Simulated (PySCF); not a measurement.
Gas-phase reaction: GeHF3 + 3 GeHCl + 3 HF → 3 GeH2F2 + GeHCl3

Method: PySCF energies plus ideal-gas RRHO corrections (1 bar). † marks an energy on the PBE0/def2-TZVP geometry and frequencies; other levels use their own. 6-31G* has spherical d functions here. All species are closed-shell singlets. B3LYP is the form with VWN-RPA correlation. Ge: all electrons, no relativistic terms. GeHF3, GeHCl, GeH2F2: computed as isolated molecules; such fragments, hydroxides, amides, oligomers or adducts are transient or little studied in the gas. The harmonic model lacks anharmonicity and excited electronic states, which grow with temperature; levels with a mode under 35 cm⁻¹ are left out.

ΔH° and ΔS° at 298 K: B3LYP/6-31G* -539 kJ, -449 J/K; B3LYP/def2-TZVP† -462 kJ, -447 J/K; M06-2X/def2-TZVP† -562 kJ, -447 J/K.

Question: With the heat capacities included, give log10 K (1 bar) at 500, 600, 1000, 1400, 2000 K from B3LYP/6-31G*, B3LYP/def2-TZVP†, M06-2X/def2-TZVP†.

Answer: 
| T (K) | B3LYP/6-31G* | B3LYP/def2-TZVP† | M06-2X/def2-TZVP† |
|---|---|---|---|
| 500 | 32.8 | 24.8 | 35.3 |
| 600 | 23.4 | 16.8 | 25.5 |
| 1000 | 4.8 | 0.8 | 6.1 |
| 1400 | -3.0 | -5.8 | -2.0 |
| 2000 | -8.6 | -10.5 | -7.9 |
